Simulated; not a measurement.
Input file for the program: R-BLYP/def2-TZVPP on CH3FOPb (SMILES C[O][Pb][F]), a point of a torsion scan. Elements past Kr take the def2 small-core potentials; no spin–orbit coupling.

Input for the program:
```yaml
crystal:
  periodic: [false, false, false]
  atoms:
    - {symbol: C, position_ang: [-1.04700536, -0.12742102, 0.10148754]}
    - {symbol: O, position_ang: [0.17031579, 0.53217946, 0.08127239]}
    - {symbol: Pb, position_ang: [2.08566758, 1.13945144, -0.01656752]}
    - {symbol: F, position_ang: [3.12411649, 0.08584090, 1.51642203]}
    - {symbol: H, position_ang: [-1.33862774, -0.40694143, -0.91850147]}
    - {symbol: H, position_ang: [-1.82042972, 0.53289777, 0.51214920]}
    - {symbol: H, position_ang: [-1.00184488, -1.03313097, 0.71800704]}
basis:
  gaussian:
    orbitals: def2-TZVPP
hamiltonian:
  xc: {name: BLYP}
scf: {lower_state_search: off}
```

It printed:

```
WARN dft: RAYON_NUM_THREADS=1 ignored (pool sized by the plan → 1); use --threads N
Functional definition: BLYP
these checks for a lower state are left out or cut short: stability, starts, cluster_reference, orbital_swaps, neighbouring_geometries, increment
integrals: 0.08 GiB planned
1046 factors; their error is unknown
mean field: 0.62 GiB planned
mean field evaluation 1: about -11084.7811 eV, gradient 9.0e1 eV
mean field evaluation 2: about -10875.7721 eV, gradient 2.7e2 eV
mean field evaluation 4: about -11096.6026 eV, gradient 5.0e1 eV
mean field evaluation 8: about -11100.4619 eV, gradient 4.9e-1 eV
mean field evaluation 16: about -11100.4497 eV, gradient 1.7e-3 eV
mean field -11100.44968807 eV, -407.9340018816 hartree, gradient 2.1e-6 eV, S^2 0.000000; 0 other end points of the search recorded, 0 dependent functions left out
reference -11100.45005591 eV, -407.9340153995 hartree; 24, 24 occupied and 161, 161 virtual orbitals, 1046 factors
Total energy: -11100.45005591 eV, -407.9340153995 hartree
Checks for a lower state left out: stability, starts, cluster_reference, orbital_swaps, neighbouring_geometries, increment
```

The run converged.

Cost: roughly 1.6 core-seconds.
